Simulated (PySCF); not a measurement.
Gas-phase reaction: 2 CH3SiH3 + 2 SiH → 2 CH3SiH + Si2H6

Energies from PySCF, thermal terms from the rigid-rotor harmonic-oscillator model, ideal gas at 1 bar. † marks an energy on the PBE0/def2-TZVP geometry and frequencies; other levels use their own. CCSD(T) freezes the core. Open shells (unrestricted): SiH (multiplicity 2, electronic degeneracy 4); the rest are closed-shell singlets. Spin-orbit splitting is ignored; it lowers the true energy and changes the entropy of SiH. CH3SiH: computed as isolated molecules; such fragments, hydroxides, amides, oligomers or adducts are transient or little studied in the gas. CCSD(T) isn't extrapolated to the basis-set limit; its ΔH°(298 K) is -167.3 kJ in def2-SVP and -184.6 kJ in def2-TZVPP. The harmonic model lacks anharmonicity and excited electronic states, which grow with temperature; levels with a mode under 35 cm⁻¹ are left out. Internal rotation in CH3SiH3, CH3SiH, Si2H6 is treated as a harmonic vibration of one conformer, which makes the entropy rough. Warning, large T1 diagnostic: SiH (CCSD(T)/def2-TZVPP†).

```csv
level,"ΔE electronic, kJ","ΔH°(298 K), kJ","ΔS°(298 K), J/K","ΔG°(1000 K), kJ"
CCSD(T)/def2-TZVPP†,-185,-185,-111,-77
HF/def2-TZVP†,-83,-83,-111,24
PBE0/def2-TZVP,-193,-193,-111,-85
r2SCAN/def2-TZVP†,-191,-190,-111,-83
ωB97M-V/def2-TZVP†,-204,-204,-111,-97
```
ΔH° is lowest at ωB97M-V/def2-TZVP† and highest at HF/def2-TZVP†. No reference value is set beside these.
